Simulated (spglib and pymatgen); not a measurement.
Total pair distribution g(r) of the ideal crystal, all pairs weighted alike, broadened by a Gaussian of σ = 0.08 Å:

(r (Å), g(r)): (1.6, 0.00); (1.7, 0.01); (1.8, 0.33); (1.9, 2.56); (2.0, 4.12); (2.1, 1.40); (2.2, 0.10); (2.3, 0.00); (2.4, 0.00); (2.5, 0.01); (2.6, 0.25); (2.7, 1.84); (2.8, 4.06); (2.9, 2.58); (3.0, 0.42); (3.1, 0.02); (3.2, 0.01); (3.3, 0.22); (3.4, 1.08); (3.5, 1.42); (3.6, 1.22); (3.7, 1.29); (3.8, 1.28); (3.9, 1.04); (4.0, 0.97); (4.1, 0.37); (4.2, 0.05); (4.3, 0.19); (4.4, 1.22); (4.5, 1.92); (4.6, 0.99); (4.7, 0.94); (4.8, 1.70); (4.9, 2.43); (5.0, 1.05); (5.1, 0.12); (5.2, 0.26); (5.3, 1.17); (5.4, 1.54); (5.5, 1.38); (5.6, 1.02); (5.7, 0.63); (5.8, 0.44); (5.9, 0.89); (6.0, 1.25)

Task: Pick the candidate that matches the pair distribution.
A. Li2Sn2Au, I4₁/amd, origin choice 1 (No. 141), a = b = 4.5683 Å, c = 19.9009 Å, α = β = γ = 90.00°
B. Li2SnF6, P-31m (No. 162), a = b = 4.9095 Å, c = 4.5380 Å, α = β = 90.00°, γ = 120.00°
C. AgSnF6, P-1 (No. 2), a = 5.1172 Å, b = 5.1787 Å, c = 5.6325 Å, α = 65.46°, β = 89.16°, γ = 60.94°
D. SnHgF6, R-3, hexagonal axes (No. 148), a = b = 5.2298 Å, c = 15.2984 Å, α = β = 90.00°, γ = 120.00°

Result: B, Li2SnF6, P-31m (No. 162), a = b = 4.9095 Å, c = 4.5380 Å, α = β = 90.00°, γ = 120.00°

Other candidates: AgSnF6, DFT-relaxed, Materials Project mp-10809; Li2Sn2Au, DFT-relaxed, Materials Project mp-31496; SnHgF6, DFT-relaxed, Materials Project mp-36508.

The structure is the DFT-relaxed one (GGA, GGA+U or r2SCAN) of Materials Project entry mp-1205739. (spglib and pymatgen; tolerance 0.01 Å.)
